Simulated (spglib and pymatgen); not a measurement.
**MnCu₂SnSe₄: one structure**

```yaml
crystal:
  lattice:
    - [-2.89735, 2.89735, 5.74141]
    - [2.89735, -2.89735, 5.74141]
    - [2.89735, 2.89735, -5.74141]
  atoms:
    - { symbol: Mn, position: [0.00000, 0.00000, 0.00000] }
    - { symbol: Cu, position: [0.25000, 0.75000, 0.50000] }
    - { symbol: Cu, position: [0.75000, 0.25000, 0.50000] }
    - { symbol: Sn, position: [0.50000, 0.50000, 0.00000] }
    - { symbol: Se, position: [0.37787, 0.89413, 0.00000] }
    - { symbol: Se, position: [0.10587, 0.10587, 0.48374] }
    - { symbol: Se, position: [0.89413, 0.37787, 0.00000] }
    - { symbol: Se, position: [0.62213, 0.62213, 0.51626] }
```

### Question
Write the same structure as an XYZ file.

### Answer

```xyz
8
Lattice="-2.8973 2.8973 5.7414 2.8973 -2.8973 5.7414 2.8973 2.8973 -5.7414" Properties=species:S:1:pos:R:3 pbc="T T T"
Mn     0.0000     0.0000     0.0000
Cu     2.8973     0.0000     2.8707
Cu     0.0000     2.8974     2.8707
Sn     0.0000     0.0000     5.7414
Se     1.4958    -1.4958     7.3031
Se     1.4016     1.4016    -1.5617
Se    -1.4958     1.4958     7.3031
Se     1.4958     1.4958     4.1797
```

Structure: Materials Project mp-22400, relaxed with DFT. By spglib and pymatgen, symprec 0.01 Å.
